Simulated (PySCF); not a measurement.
Gas-phase reaction: 2 B(CH3)3 + 2 CH4 = B2H6 + 4 C2H5

Method: PySCF energies plus ideal-gas RRHO corrections (1 bar). † marks an energy on the PBE0/def2-TZVP geometry and frequencies; other levels use their own. MP2 and CCSD(T) freeze the core. 6-31G* has spherical d functions here. Open shells (unrestricted): C2H5 (multiplicity 2); the rest are closed-shell singlets. B3LYP is the form with VWN-RPA correlation. MP2 isn't extrapolated to the basis-set limit. CCSD(T) isn't extrapolated to the basis-set limit.

```json
[
 {"level": "B3LYP/6-31G*", "ΔH°(298 K), kJ": "___"},
 {"level": "BLYP/def2-TZVP†", "ΔH°(298 K), kJ": "839"},
 {"level": "CCSD(T)/def2-SVP†", "ΔH°(298 K), kJ": "873"},
 {"level": "HF/def2-TZVP†", "ΔH°(298 K), kJ": "___"},
 {"level": "MP2/def2-TZVPP†", "ΔH°(298 K), kJ": "928"},
 {"level": "PBE/def2-SVP", "ΔH°(298 K), kJ": "869"},
 {"level": "LDA/def2-TZVP†", "ΔH°(298 K), kJ": "___"}
]
```

### Question
What belongs in the gaps?

### Answer

- B3LYP/6-31G*, ΔH°(298 K), kJ: 851
- HF/def2-TZVP†, ΔH°(298 K), kJ: 684
- LDA/def2-TZVP†, ΔH°(298 K), kJ: 962
